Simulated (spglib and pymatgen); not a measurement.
## Na$_{3}$InCl$_{6}$ in P-31c

Space group P-31c (No. 163); a = 6.892 Å, b = 6.892 Å, c = 12.395 Å, α = 90.00°, β = 90.00°, γ = 120.00°

```json
[
 {"atom": "Na", "site": "4f", "symmetry": "3..", "x": "0.3333", "y": "0.6667", "z": "0.0394"},
 {"atom": "Na", "site": "2a", "symmetry": "3.2", "x": "0.0000", "y": "0.0000", "z": "0.2500"},
 {"atom": "In", "site": "2d", "symmetry": "3.2", "x": "0.6667", "y": "0.3333", "z": "0.2500"},
 {"atom": "Cl", "site": "12i", "symmetry": "1", "x": "0.3630", "y": "0.0461", "z": "0.1283"}
]
```

The cell is strained by +3 % along [010]; perpendicular directions and fractional coordinates are kept.

Q: Give the symmetry of the changed crystal and its independent sites.

A: Monoclinic, point group 2/m (order 4, from 12), Pearson symbol mS40. (No energy is implied.) Sites in one of the equivalent settings:

Space group C2/c (No. 15); a = 7.0992 Å, b = 11.9381 Å, c = 12.3946 Å, α = 90.00°, β = 90.00°, γ = 90.00°

```csv
atom,site,symmetry,x,y,z
Na,8f,1,0.0000,0.6667,0.0394
Na,4e,2,0.0000,0.0000,0.2500
In,4e,2,0.0000,0.3333,0.2500
Cl,8f,1,0.1354,0.1815,0.1283
Cl,8f,1,0.1600,0.4769,0.1283
Cl,8f,1,0.2046,0.1585,0.6283
```

The structure is the DFT-relaxed one (GGA, GGA+U or r2SCAN) of Materials Project entry mp-23503. By spglib and pymatgen, symprec 0.01 Å.
